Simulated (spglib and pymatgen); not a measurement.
Space group P-3m1 (No. 164); a = b = 4.169 Å, c = 7.146 Å, α = β = 90.00°, γ = 120.00°

```csv
atom,site,symmetry,x,y,z
Mn,1a,-3m.,0.0000,0.0000,0.0000
I,2d,3m.,0.3333,0.6667,0.2309
```

### Question
Expand the sites to the full conventional cell.

### Answer
3 atoms, in fractional coordinates:

```json
[
 {"atom": "Mn", "x": "0.0000", "y": "0.0000", "z": "0.0000"},
 {"atom": "I", "x": "0.3333", "y": "0.6667", "z": "0.2309"},
 {"atom": "I", "x": "0.6667", "y": "0.3333", "z": "0.7691"}
]
```

Structure: Materials Project mp-28013, relaxed with DFT. Worked out with spglib and pymatgen to 0.01 Å.
